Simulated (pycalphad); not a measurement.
Computed with pycalphad from the COST 507 light-alloy database (1999), at 1 atm. These are 1990s assessments: newer ones move some temperatures and phases. Phase fractions are per mole of atoms.

Alloy Al-47.4Zn (at.%). At 790 K the liquid holds 49.2 and the FCC_A1 solid 18.7 at.% Zn; the final invariant liquid holds 88.3 at.%.

Problem. Use the Scheil equation x_L = x₀ f_L^(k−1) with a constant partition coefficient to estimate the liquid left at the invariant point, and compare with a stepwise Scheil-Gulliver run on the full database.

Solution. k = 0.38, so f_L = (88.3/47.4)^(1/(k − 1)) ≈ 0.37. The stepwise run (steps of 2 K), in which k changes along the path, leaves 0.27 at 654 K.

FCC_A1 is fcc.
